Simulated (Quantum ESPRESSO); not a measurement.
**Input and output of a self-consistent single point for a sheet of SnSe₂ (3 atoms in the cell) (Quantum ESPRESSO)**

Method of the run: revPBE, GBRV 1.5 ultrasoft (PBE) pseudopotentials (plane waves; Quantum ESPRESSO).

Input as run:

```fortran
&control
    calculation = 'scf'
    prefix = 'run'
    outdir = './tmp'
    pseudo_dir = './'
    verbosity = 'high'
    tprnfor = .true.
    tstress = .true.
/
&system
    ibrav = 0
    celldm(1) = 7.1764127264
    nat = 3
    ntyp = 2
    ecutwfc = 40
    ecutrho = 200
    occupations = 'smearing'
    smearing = 'cold'
    degauss = 0.0073499
    input_dft = 'revpbe'
/
&electrons
    conv_thr = 1.0d-10
    mixing_beta = 0.4
/
ATOMIC_SPECIES
Sn   118.7100  sn_pbe_v1.4.uspp.F.UPF
Se    78.9710  se_pbe_v1.uspp.F.UPF
ATOMIC_POSITIONS crystal
Sn    0.0000000000    0.0000000000    0.5000000000
Se    0.3333333333    0.6666666667    0.5906370000
Se    0.6666666667    0.3333333333    0.4093630000
K_POINTS automatic
7 7 1  0 0 0
CELL_PARAMETERS alat
   1.0000000000     0.0000000000     0.0000000000
  -0.5000000000     0.8660254038     0.0000000000
   0.0000000000     0.0000000000     4.5027814140
```

Output (repeated stretches shortened):

```
     Message from routine setup:
     using ibrav=0 with symmetry is DISCOURAGED, use correct ibrav instead
     G-vector sticks info
     --------------------
     sticks:   dense  smooth     PW     G-vecs:    dense   smooth      PW
     Sum         703     571    163                68695    49325    7781

     bravais-lattice index     =            0
     lattice parameter (alat)  =       7.1764  a.u.
     unit-cell volume          =    1441.2314 (a.u.)^3
     number of atoms/cell      =            3
     number of atomic types    =            2
     number of electrons       =        26.00
     number of Kohn-Sham states=           17
     kinetic-energy cutoff     =      40.0000  Ry
     charge density cutoff     =     200.0000  Ry
     scf convergence threshold =      1.0E-10
     mixing beta               =       0.4000
     number of iterations used =            8  plain     mixing
     Exchange-correlation= REVPBE
                           (   1   4   4   4   0   0   0)

     crystal axes: (cart. coord. in units of alat)
               a(1) = (   1.000000   0.000000   0.000000 )
               a(2) = (  -0.500000   0.866025   0.000000 )
               a(3) = (   0.000000   0.000000   4.502781 )

     reciprocal axes: (cart. coord. in units 2 pi/alat)
               b(1) = (  1.000000  0.577350 -0.000000 )
               b(2) = (  0.000000  1.154701  0.000000 )
               b(3) = (  0.000000 -0.000000  0.222085 )

     ./sn_pbe_v1.4.uspp.F.UPF
     Pseudo is Ultrasoft + core correction, Zval = 14.0
     Using radial grid of  891 points,  6 beta functions with:
     Q(r) pseudized with  8 coefficients,  rinner =    1.350   1.350   1.350
                                                       1.350   1.350

     ./se_pbe_v1.uspp.F.UPF
     Pseudo is Ultrasoft + core correction, Zval =  6.0
     Using radial grid of  877 points,  6 beta functions with:
     Q(r) pseudized with  8 coefficients,  rinner =    1.300   1.300   1.300
                                                       1.300   1.300

     atomic species   valence    mass     pseudopotential
     Sn               14.00   118.71000     Sn( 1.00)
     Se                6.00    78.97100     Se( 1.00)

     12 Sym. Ops., with inversion, found

   Cartesian axes

     site n.     atom                  positions (alat units)
         1        Sn     tau(   1) = (   0.0000000   0.0000000   2.2513907  )
         2        Se     tau(   2) = (  -0.0000000   0.5773503   2.6595093  )
         3        Se     tau(   3) = (   0.5000000   0.2886751   1.8432721  )

   Crystallographic axes

     site n.     atom                  positions (cryst. coord.)
         1        Sn     tau(   1) = (  0.0000000  0.0000000  0.5000000  )
         2        Se     tau(   2) = (  0.3333333  0.6666667  0.5906370  )
         3        Se     tau(   3) = (  0.6666667  0.3333333  0.4093630  )

     number of k points=     8  Marzari-Vanderbilt smearing, width (Ry)=  0.0073
                       cart. coord. in units 2pi/alat
        k(    1) = (   0.0000000   0.0000000   0.0000000), wk =   0.0408163
        k(    2) = (   0.0000000   0.1649572   0.0000000), wk =   0.2448980
        k(    3) = (   0.0000000   0.3299144   0.0000000), wk =   0.2448980
   [... 5 lines left out ...]

     Dense  grid:    68695 G-vectors     FFT dimensions: (  36,  36, 150)

     Smooth grid:    49325 G-vectors     FFT dimensions: (  30,  30, 135)

     Initial potential from superposition of free atoms

     starting charge      24.9998, renormalised to      26.0000

     negative rho (up, down):  1.873E-04 0.000E+00

     Self-consistent Calculation

     iteration #  1     ecut=    40.00 Ry     beta= 0.40
     Davidson diagonalization with overlap

---- Real-time Memory Report at c_bands before calling an iterative solver
           266 MiB given to the printing process from OS
            61 MiB allocation reported by mallinfo(arena+hblkhd)
------------------
     ethr =  1.00E-02,  avg # of iterations =  2.9

     negative rho (up, down):  8.810E-05 0.000E+00

     total energy              =    -246.57768621 Ry
     estimated scf accuracy    <       0.47732953 Ry

     iteration #  2     ecut=    40.00 Ry     beta= 0.40
     Davidson diagonalization with overlap

---- Real-time Memory Report at c_bands before calling an iterative solver
           299 MiB given to the printing process from OS
            90 MiB allocation reported by mallinfo(arena+hblkhd)
------------------
     ethr =  1.84E-03,  avg # of iterations =  2.0

     negative rho (up, down):  1.413E-04 0.000E+00

     total energy              =    -246.65719961 Ry
     estimated scf accuracy    <       0.07013208 Ry

     iteration #  3     ecut=    40.00 Ry     beta= 0.40
     Davidson diagonalization with overlap

---- Real-time Memory Report at c_bands before calling an iterative solver
           299 MiB given to the printing process from OS
            91 MiB allocation reported by mallinfo(arena+hblkhd)
------------------
     ethr =  2.70E-04,  avg # of iterations =  4.1

     negative rho (up, down):  1.930E-04 0.000E+00

     total energy              =    -246.66921764 Ry
     estimated scf accuracy    <       0.00707232 Ry

   [... 7 blocks of this kind left out ...]

     iteration # 11     ecut=    40.00 Ry     beta= 0.40
     Davidson diagonalization with overlap

---- Real-time Memory Report at c_bands before calling an iterative solver
           310 MiB given to the printing process from OS
           102 MiB allocation reported by mallinfo(arena+hblkhd)
------------------
     ethr =  5.12E-12,  avg # of iterations = 11.6

     negative rho (up, down):  2.740E-04 0.000E+00

     total energy              =    -246.66986157 Ry
     estimated scf accuracy    <          1.1E-10 Ry

     iteration # 12     ecut=    40.00 Ry     beta= 0.40
     Davidson diagonalization with overlap

---- Real-time Memory Report at c_bands before calling an iterative solver
           311 MiB given to the printing process from OS
           102 MiB allocation reported by mallinfo(arena+hblkhd)
------------------
     ethr =  4.21E-13,  avg # of iterations =  5.1

     negative rho (up, down):  2.746E-04 0.000E+00

     End of self-consistent calculation

          k = 0.0000 0.0000 0.0000 (  6179 PWs)   bands (ev):

   -22.6105 -22.6105 -22.5719 -22.5586 -22.5586 -15.1322 -13.6472  -6.9081
    -2.4764  -1.9345  -1.9345  -1.5208  -1.5208   0.4080   1.7863   3.3124
     3.3124

     occupation numbers
     1.0000   1.0000   1.0000   1.0000   1.0000   1.0000   1.0000   1.0000
     1.0000   1.0000   1.0000   1.0000   1.0000   0.0000   0.0000   0.0000
     0.0000

          k = 0.0000 0.1650 0.0000 (  6181 PWs)   bands (ev):

   -22.6197 -22.6028 -22.5670 -22.5628 -22.5578 -14.9293 -13.5059  -6.9813
    -3.3818  -2.5103  -2.4659  -2.3262  -1.4146   1.0606   2.5276   3.4479
     3.7832

     occupation numbers
     1.0000   1.0000   1.0000   1.0000   1.0000   1.0000   1.0000   1.0000
     1.0000   1.0000   1.0000   1.0000   1.0000   0.0000   0.0000   0.0000
     0.0000

   [... 6 blocks of this kind left out ...]

     the Fermi energy is    -0.9326 ev

!    total energy              =    -246.66986149 Ry
     estimated scf accuracy    <          1.5E-11 Ry
     smearing contrib. (-TS)   =       0.00000000 Ry
     internal energy E=F+TS    =    -246.66986149 Ry

     The total energy is F=E-TS. E is the sum of the following terms:
     one-electron contribution =    -651.27398182 Ry
     hartree contribution      =     333.08577905 Ry
     xc contribution           =    -102.69763930 Ry
     ewald contribution        =     174.21598059 Ry

     convergence has been achieved in  12 iterations

     negative rho (up, down):  2.746E-04 0.000E+00

     Forces acting on atoms (cartesian axes, Ry/au):

     atom    1 type  1   force =     0.00000000    0.00000000    0.00000000
     atom    2 type  2   force =     0.00000000    0.00000000    0.03112459
     atom    3 type  2   force =     0.00000000    0.00000000   -0.03112459

     Total force =     0.044017     Total SCF correction =     0.000000

     negative rho (up, down):  2.746E-04 0.000E+00
          total   stress  (Ry/bohr**3)                   (kbar)     P=       19.64
   0.00013769   0.00000000   0.00000000           20.26        0.00        0.00
   0.00000000   0.00013769   0.00000000            0.00       20.26        0.00
  -0.00000000  -0.00000000   0.00012514           -0.00       -0.00       18.41

   JOB DONE.
```

The run converged in 12 iterations.

The starting cell was generated: these elements placed on a structure prototype, without a prior relaxation; it need not be a known phase or ordering of this composition. Its lattice was rescaled in the plane by a random factor within 2.5 % of one.

Cost on one core of a shared machine: roughly 40 s.
